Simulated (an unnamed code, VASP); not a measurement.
## Cross-check of W2NO2 between VASP and the unnamed code

One calculation is typed for both programs; each brings its own data sets. How far apart do they land? The structure shown is the start of the unnamed-code relaxation below; VASP solves that cell, so the two are compared at the walk's first step.

Program: the unnamed code. Level of theory: plane waves, with VASP 6.6.1 beside it; LDA. Results are calculated unless marked as measured.

## Step 1: The structure

The cell holds 10 atoms: 2 N, 4 W and 4 O. Its edges and angles: a = 3.136 Å, b = 5.432 Å, c = 32.600 Å, α = 90.0°, β = 90.0°, γ = 90.0°. It derives from W2NO2. Vacuum lies along c.

Structure file:

```
N W O
1.0
     3.13609    0.00000    0.00000
     0.00000    5.43186    0.00000
     0.00000    0.00000   32.60000
N W O
2 4 4
Direct
  0.50000 0.49157 0.30015
  0.00000 0.00843 0.31335
  0.00000 0.35116 0.33787
  0.50000 0.81551 0.33857
  0.50000 0.14884 0.27563
  0.00000 0.68449 0.27493
  0.50000 0.16768 0.36607
  0.00000 0.66566 0.37281
  0.00000 0.33232 0.24743
  0.50000 0.83434 0.24069
```

## Step 2: unnamed code: relaxation, LDA

The unnamed code runs on its default PAW (the set named soft_2) files.

The two programs are compared at the cell with which this relaxation starts, whose forces are those of its first step.

input.yaml

```yaml
crystal:
  lattice:
    - [3.1360870587, 0.0, 0.0]
    - [0.0, 5.4318621226, 0.0]
    - [0.0, 0.0, 32.6]
  atoms:
    - { symbol: "N", position: [0.5, 0.4915669704, 0.300147904] }
    - { symbol: "N", position: [0.0, 0.0084330296, 0.3133490285] }
    - { symbol: W, position: [0.0, 0.3511575793, 0.3378665848] }
    - { symbol: W, position: [0.5, 0.8155090874, 0.3385697564] }
    - { symbol: W, position: [0.5, 0.1488424207, 0.2756303477] }
    - { symbol: W, position: [1.0, 0.6844909126, 0.2749271761] }
    - { symbol: O, position: [0.5, 0.1676778754, 0.3660718492] }
    - { symbol: O, position: [1.0, 0.6656554579, 0.3728091956] }
    - { symbol: O, position: [0.0, 0.3323221246, 0.2474250833] }
    - { symbol: O, position: [0.5, 0.8343445421, 0.2406877369] }
  periodic: [true, true, false]
kpoints:
  mp_grid: { grid: [12, 8, 1] }
hamiltonian:
  xc: lda
scf:
  occupations: { method: methfessel_paxton, width: 0.15 }
output:
  forces: true
  stress: true
  eigenvalues: true
  write_density: true
  write_potential: true
  elf: true
  volumetric_format: npy
relax:
  adjacent_minimum: "off"
  f_tol: 0.002
  max_steps: 120
  cell: { stress_2d_tol: 0.005 }
```

Run with:

```console
$ dft run input.yaml --threads 8 --pin off --max-ram 14336MiB --backend cpu --events-out ev --progress --plain --runs-dir out
```

Numbers of over 12 decimals in the logs are rounded to 6 here.

Log:

```text
Engine: dft, x86_64-unknown-linux-gnu
Pseudopotentials: kind: paw
Pseudopotential: N, paw, valence charge 5, recommended cutoff 420 eV (normal), N.paw
Pseudopotential: W, paw, valence charge 14, recommended cutoff 420 eV (normal), W.paw
Pseudopotential: O, paw, valence charge 6, recommended cutoff 420 eV (normal), O.paw
Functional definition: SPW92
  exchange = slater_x
  correlation = pw_c
Crystal: 10 atoms, lattice volume = 555.334 Å³
Basis set: ecut = 420 eV, 10877 PW (Γ)
Bands: 55, of which v1, the nominal top of the filled ones, is band 45 counted from 1 (44 counted from 0)
Symmetry: 4 space group operations
Space group: P21/m (ITA 11), of the structure as read, at distance tolerance 8.2e-5 Å
k-points: 35 of 96
Non-local potential: N, projectors of the file, l = 0: 2, l = 1: 2, l = 2: 1
Non-local potential: W, projectors of the file, l = 0: 3, l = 1: 2, l = 2: 2, l = 3: 1
Non-local potential: O, projectors of the file, l = 0: 2, l = 1: 2, l = 2: 1
PAW form: soft (Blöchl's): semilocal exchange-correlation on the pseudo side does not see the compensation charge
PAW frozen core: N, regenerated for the run's functional, and the local potential with it (the file was generated under x = pbe(κ = 0.804, μ = 0.219515), c = pbe(β = 0.066725))
PAW frozen core: W, regenerated for the run's functional, and the local potential with it (the file was generated under x = pbe(κ = 0.804, μ = 0.219515), c = pbe(β = 0.066725))
PAW frozen core: O, regenerated for the run's functional, and the local potential with it (the file was generated under x = pbe(κ = 0.804, μ = 0.219515), c = pbe(β = 0.066725))
PAW one-centre angular grid: N, 110 points (default); XC on 64 Gauss nodes
PAW one-centre angular grid: W, 590 points (default); XC on 64 Gauss nodes
PAW one-centre angular grid: O, 110 points (default); XC on 64 Gauss nodes
Initial density: superposition of atomic densities (neutral atoms: chi_scale 0, normalization atom), corrected by the library's trained network
Initial wavefunctions: pseudopotential atomic-orbital guess
Functional: x = slater, c = lda
SCF iter   1: F=—  HF=-43488.536150 eV  |F-HF|=—  |Δ(HF+E_count)|=         —  Δρ=7.21e-3  dr2=3.71e-1  ethr=1.77e-3  ⟨swp⟩=13.1  Hψ=14189  notcnv=0
preconditioner: auto → LDOS  [metal: Δε(μ)=0.044 eV  Ē_g=10.097 eV  σ=0.150 eV  W_gap=0.24  n_scr=60 (ndim 8)  ℏωp=12.0 eV  f_vac=0.790  D(μ)=5.22/eV (n_scr^D=26)  β→1.0]
SCF iter   2: F=—  HF=-43488.511539 eV  |F-HF|=—  |Δ(HF+E_count)|=   2.46e-2  S|Δr|=    0.00e0  Δρ=3.86e-3  dr2=8.60e-2  ethr=4.12e-4  ⟨swp⟩=3.4  Hψ=4591  notcnv=0  defer=89
SCF iter   3: F=—  HF=-43488.494979 eV  |F-HF|=—  |Δ(HF+E_count)|=   1.66e-2  S|Δr|=    0.00e0  Δρ=1.29e-3  dr2=8.85e-3  ethr=9.56e-5  ⟨swp⟩=3.5  Hψ=4086  notcnv=0  defer=89
SCF iter   4: F=—  HF=-43488.494010 eV  |F-HF|=—  |Δ(HF+E_count)|=   9.69e-4  S|Δr|=    0.00e0  Δρ=2.37e-4  dr2=3.25e-4  ethr=9.83e-6  ⟨swp⟩=3.1  Hψ=3919  notcnv=0  defer=89
SCF iter   5: F=—  HF=-43488.494052 eV  |F-HF|=—  |Δ(HF+E_count)|=   4.23e-5  S|Δr|=    0.00e0  Δρ=6.60e-5  dr2=3.41e-5  ethr=3.61e-7  ⟨swp⟩=3.6  Hψ=4668  notcnv=0  defer=89
SCF iter   6: F=—  HF=-43488.493885 eV  |F-HF|=—  |Δ(HF+E_count)|=   1.66e-4  S|Δr|=    0.00e0  Δρ=2.62e-5  dr2=5.63e-6  ethr=3.78e-8  ⟨swp⟩=3.7  Hψ=4483  notcnv=0  defer=58
SCF iter   7: F=—  HF=-43488.493888 eV  |F-HF|=—  |Δ(HF+E_count)|=   2.90e-6  S|Δr|=    0.00e0  Δρ=9.54e-6  dr2=8.31e-7  ethr=6.25e-9  ⟨swp⟩=3.5  Hψ=4103  notcnv=0  defer=56
iter 8 did not close the SCF: its close was put off until two iterations running show no level that it waits for move by more than its bar (scf_convergence_deferred on its scf_iter line)
SCF iter   8: F=-43488.493889 eV  HF=-43488.493889 eV  |F-HF|=2.34e-8  |Δ(HF+E_count)|=   5.38e-7  S|Δr|=    0.00e0  Δρ=2.52e-6  dr2=5.60e-8  ethr=1.11e-10  ⟨swp⟩=31.8  Hψ=29596  notcnv=0
iter 9 did not close the SCF: its close was put off until two iterations running show no level that it waits for move by more than its bar (scf_convergence_deferred on its scf_iter line)
SCF iter   9: F=-43488.493889 eV  HF=-43488.493889 eV  |F-HF|=4.18e-9  |Δ(HF+E_count)|=   5.46e-8  S|Δr|=    0.00e0  Δρ=7.96e-7  dr2=4.62e-9  ethr=6.22e-11  ⟨swp⟩=14.7  Hψ=20793  notcnv=0
SCF iter  10: F=-43488.493889 eV  HF=-43488.493889 eV  |F-HF|=7.79e-10  |Δ(HF+E_count)|=   6.42e-9  S|Δr|=    0.00e0  Δρ=2.41e-7  dr2=2.61e-10  ethr=5.13e-12  ⟨swp⟩=13.6  Hψ=18923  notcnv=0
SCF 1 converged in 10 iterations: F = -43488.493889 eV  dr2 = 2.61e-10
  greatest PAW one-centre occupation: 1.000 electrons in one spin orbital (limit 2), on the W atom at site 4 (counted from 0), in its partial waves of l = 0
[...]
SCF 30 converged in 9 iterations: F = -43489.725621 eV  dr2 = 3.74e-14
relax step  30: F+E_penalty+E_count = -43489.72562117 eV  Δ(F+E_penalty+E_count) = +2.056e-5 eV  max|allowed force component| = 2.833e-4 eV/Å  Δτ_max = 0.0000 Å  P = -0.001 N/m  Ω = 470.768 Å³  fix = [c, alpha, beta]  reactions: c +0.000 N/m; alpha -0.000 N/m/rad  stress off target by 1.17e-3 N/m on what of the cell is left free  SCF on the basis re-selected at this cell (its energy is not comparable with the rows above)  (9 SCF iters)
basis re-selected at this cell: Δ(F+E_penalty+E_count) = +2.056e-5 eV, ΔP = -0.000 N/m vs the last step (what re-selecting the basis moved, of the pressure what is left beyond the Pulay correction that the steps carried, after the strain that the cell walked since its last selection, with what the two solves' SCF thresholds leave and, on support functions, any second-order correction that the steps lacked; it is no m [...]
WARN: The output density's exchange-correlation potential varies sharply where the density is thin. Do not read a vacuum level from v_tot or v_xc, or from such a field of the output density. On a cell that repeats whose density bears no net charge and no dipole along the vacuum's axis use v_es (v_loc + v_h of the components); under efield.dipole_correction with no amplitude use v_es + v_field, which holds any externa [...]
SCF converged after 9 iterations
Stability not checked: this state was not tested for a lower state beside it, because cold or Methfessel-Paxton smearing, or corrected tetrahedra, fill the levels in a way that the test cannot read (fill_not_monotonic; see scf.lower_state_search)
Free energy (F): -43489.725621 eV
Harris-Foulkes:  -43489.725621 eV  (|F-HF|=2.91e-11)
Internal energy: -43489.728523 eV  (E = F + TS)
E sigma→0 (E₀):  -43489.726347 eV
Entropy (-TS):   0.002901 eV (0.290 meV/atom)
Fermi energy:    -6.540834 eV
Step filling:    the computed levels leave a gap of 0.0189 eV = 0.1 smearing widths at the electron count; against every level under it full and every level over it empty, smearing changes F+E_penalty+E_count by -0.042 meV and its σ→0 estimate by -0.767 meV
--- Per-component energies (eV) ---
  E_band       = -2597.910855
  E_kinetic    = 2779.202953
  E_local      = -315915.136823  (includes V_loc(G=0)·N_el)
  E_nonlocal   = 317.589142
  E_hartree    = 156206.748937
  E_xc         = -1472.377046
  E_vxc        = -1484.727904  (∫ρ·V_xc dr)
  E_paw        = -34063.434884  (= ΣΔE_a)
  E_vpaw       = -708.346027  (= ΣTr[D̂ρ^β])
  E_aug_tail   = 0.009931  (compensation charges beyond the density's cutoff)
  E_ewald      = 148655.988883
  E_core_change = 1.680386  (= ΣΔE_core)
  E_smearing   = 0.002901  (= −TS)
  E_closure    = 0.000000  (closes the sum)
  Σ components = -43489.725621   (vs F -43489.725621, Δ=0.00e0)
--- Forces (eV/Å), atoms counted from 1 ---
  atom   1  N      0.00000000    -0.00010075    -0.00007320
  atom   2  N      0.00000000     0.00010075     0.00007320
  atom   3  W      0.00000000    -0.00004368     0.00024685
  atom   4  W      0.00000000    -0.00009800    -0.00028327
  atom   5  W      0.00000000     0.00004368    -0.00024685
  atom   6  W      0.00000000     0.00009800     0.00028327
  atom   7  O      0.00000000     0.00018060    -0.00001864
  atom   8  O      0.00000000     0.00012589    -0.00005703
  atom   9  O      0.00000000    -0.00018060     0.00001864
  atom  10  O      0.00000000    -0.00012589     0.00005703
  max |Σ_I F_I| component: 5.42e-20 eV/Å
--- 2D stress c σ (N/m, compression-positive) ---
       -0.001165       0.000000       0.000000
        0.000000      -0.000505       0.000000
        0.000000       0.000000      -0.000000
  P = ½ c Tr σ = -0.0008 N/m
--- Band table (eV; the first three rows and the last of 35) ---
  k-point 0: bands = [... 41 lower, -7.9264, -7.8959, -7.7660, -6.8701, -6.5506, -6.4066, -5.2572, -5.0452, ... 6 higher]
  k-point 1: bands = [... 41 lower, -7.9277, -7.8781, -7.8619, -6.8749, -6.7276, -6.3739, -5.3873, -4.9907, ... 6 higher]
  k-point 2: bands = [... 41 lower, -8.1564, -7.8961, -7.8348, -7.0705, -6.9564, -6.3622, -5.6280, -4.8966, ... 6 higher]
  k-point 34: bands = [... 41 lower, -9.1011, -7.6983, -7.6983, -4.7321, -4.7321, -4.1000, -4.1000, -3.7479, ... 6 higher]
--- Relaxed structure (27 steps of the walk, 24 accepted, 3 SCFs on fresh bases) ---
  F+E_penalty+E_count = -43489.72562117 eV   max|allowed force component| = 2.833e-4 eV/Å   (the final SCF, on the basis selected at the relaxed cell)
  cell:  # Å, volume = 470.7680 Å³
    - [2.884460, 0.0, 0.0]
    - [0.0, 5.006392, 0]
    - [0.0, 0, 32.6]
  atoms:
    - { symbol: N, position: [0.5, 0.508826, 0.301771] }
    - { symbol: N, position: [0, -0.00882615, 0.311726] }
    - { symbol: W, position: [0, 0.365810, 0.345191] }
    - { symbol: W, position: [0.5, 0.782360, 0.351430] }
    - { symbol: W, position: [0.5, 0.134190, 0.268306] }
    - { symbol: W, position: [1.0, 0.717640, 0.262067] }
    - { symbol: O, position: [0.5, 0.158450, 0.376396] }
    - { symbol: O, position: [1.0, 0.662293, 0.390381] }
    - { symbol: O, position: [0, 0.341550, 0.237101] }
    - { symbol: O, position: [0.5, 0.837707, 0.223116] }
```

It took 11 min on 8 threads of Intel Xeon Platinum 8488C (Sapphire Rapids), shared host; peak memory 2.1 GiB.

In the SCF lines HF is the Harris–Foulkes energy and dr2 the Hartree energy of the density residual, in eV; the loop may stop once dr2 is under the threshold and the program's other checks hold. Hψ counts applications of the Hamiltonian.

(Continued in part 2 of 2.)

[Lines on the potential files, build, host, timing and source positions are cut from VASP's logs without a mark.]

[Logs are printed without paths, hosts, clocks, repeated set-up lines and the standing remarks that a program may print on its own settings, such as how far it seeks lower states.]

[Hosts, paths, dates, database ids (printed as entryN), source tags and the programs' standing remarks are cut or masked in the printed files.]

[VASP runs that did not converge can be left out without a line of their own.]
